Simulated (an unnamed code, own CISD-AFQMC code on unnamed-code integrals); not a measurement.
CHGeN, SMILES `N#[C][GeH]` (lower singlet) (charge 0, multiplicity 1). This singlet lies 1.44 eV below the relaxed triplet at the level B3LYP/cc-pVTZ // PBE0-D3(BJ)/def2-TZVP (unnamed code).

Cartesian coordinates (Å):
```xyz
4

N      1.8561    -0.0475     0.4555
C      0.7814     0.0939     0.0525
Ge    -0.9583     0.4723    -0.7835
H     -1.6792    -0.5187     0.2286
```
Charge 0, multiplicity 1.

Frozen-core energies in cc-pVDZ from the unnamed code at a geometry from PBE0-D3(BJ)/def2-TZVP; the HF reference has <S^2> = 0.00 (restricted, and unstable towards unrestricted orbitals) and the T1 diagnostic is 0.012.

```tsv
level	energy (Ha)	difference from CCSDT(Q) (mHa)
HF	-2168.19924	408.56
MP2	-2168.56664	41.16
CCSD	-2168.58895	18.84
CCSD(T)	-2168.60558	2.22
CCSDT	-2168.60599	1.81
phaseless AFQMC, CISD trial (own CISD-AFQMC code on the unnamed code integrals; ±0.40 mHa)	-2168.60662	1.18
CCSDT(Q)	-2168.60780	0.00
```
